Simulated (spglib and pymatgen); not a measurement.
**LaCuO3 in R-3c**

Space group R-3c, hexagonal axes (No. 167); a = b = 5.491 Å, c = 13.154 Å, α = β = 90.00°, γ = 120.00°

| atom | site | symmetry | x | y | z |
|---|---|---|---|---|---|
| La | 6a | 32 | 0.0000 | 0.0000 | 0.2500 |
| Cu | 6b | -3. | 0.0000 | 0.0000 | 0.0000 |
| O | 18e | .2 | 0.4497 | 0.4497 | 0.2500 |

Question: Generate every atomic position in the conventional cell.

Answer: 30 atoms, in fractional coordinates:

| atom | x | y | z |
|---|---|---|---|
| La | 0.0000 | 0.0000 | 0.2500 |
| La | 0.0000 | 0.0000 | 0.7500 |
| La | 0.3333 | 0.6667 | 0.4167 |
| La | 0.3333 | 0.6667 | 0.9167 |
| La | 0.6667 | 0.3333 | 0.0833 |
| La | 0.6667 | 0.3333 | 0.5833 |
| Cu | 0.0000 | 0.0000 | 0.0000 |
| Cu | 0.0000 | 0.0000 | 0.5000 |
| Cu | 0.3333 | 0.6667 | 0.1667 |
| Cu | 0.3333 | 0.6667 | 0.6667 |
| Cu | 0.6667 | 0.3333 | 0.3333 |
| Cu | 0.6667 | 0.3333 | 0.8333 |
| O | 0.0000 | 0.4497 | 0.7500 |
| O | 0.0000 | 0.5503 | 0.2500 |
| O | 0.1164 | 0.3333 | 0.0833 |
| O | 0.1164 | 0.7830 | 0.5833 |
| O | 0.2170 | 0.3333 | 0.5833 |
| O | 0.2170 | 0.8836 | 0.0833 |
| O | 0.3333 | 0.1164 | 0.4167 |
| O | 0.3333 | 0.2170 | 0.9167 |
| O | 0.4497 | 0.0000 | 0.7500 |
| O | 0.4497 | 0.4497 | 0.2500 |
| O | 0.5503 | 0.0000 | 0.2500 |
| O | 0.5503 | 0.5503 | 0.7500 |
| O | 0.6667 | 0.7830 | 0.0833 |
| O | 0.6667 | 0.8836 | 0.5833 |
| O | 0.7830 | 0.1164 | 0.9167 |
| O | 0.7830 | 0.6667 | 0.4167 |
| O | 0.8836 | 0.2170 | 0.4167 |
| O | 0.8836 | 0.6667 | 0.9167 |

Coordinates from mp-3474 of the Materials Project (computed, not measured). Analysis: spglib and pymatgen, 0.01 Å.
